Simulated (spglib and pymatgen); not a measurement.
Space group Fd-3m, origin choice 1 (No. 227); a = b = c = 10.3678 Å, α = β = γ = 90.00°

| atom | site | symmetry | x | y | z |
|---|---|---|---|---|---|
| Ho | 16d | .-3m | 0.6250 | 0.6250 | 0.6250 |
| Sn | 16c | .-3m | 0.1250 | 0.1250 | 0.1250 |
| O | 8b | -43m | 0.5000 | 0.5000 | 0.5000 |
| O | 48f | 2.mm | 0.0000 | 0.0000 | 0.2139 |

What layers does a cut along (110) meet, and what is the surface unit cell?

Surface mesh 7.331 Å × 10.368 Å, angle 90.0°, area 76.01 Å². The stacking repeats (up to a lateral shift) every 3.666 Å. Layers (atoms within 0.1 Å grouped), per mesh:

| layer | height (Å) | atoms | formal charge | gap to next (Å) |
|---|---|---|---|---|
| 1 | 0.00 | O4 | -8 | 0.26 |
| 2 | 0.26 | Ho2 Sn2 | +14 | 0.26 |
| 3 | 0.53 | O4 | -8 | 1.57 |
| 4 | 2.10 | O6 Ho2 Sn2 | +2 | 1.57 |

With formal charges Ho +3, Sn +4, O -2: every repeat unit of whole layers carries a dipole, Tasker type III (polar); the ideal cut needs charge compensation.

The structure is the DFT-relaxed one (GGA, GGA+U or r2SCAN) of Materials Project entry mp-3884. Analysis: spglib and pymatgen, 0.01 Å.
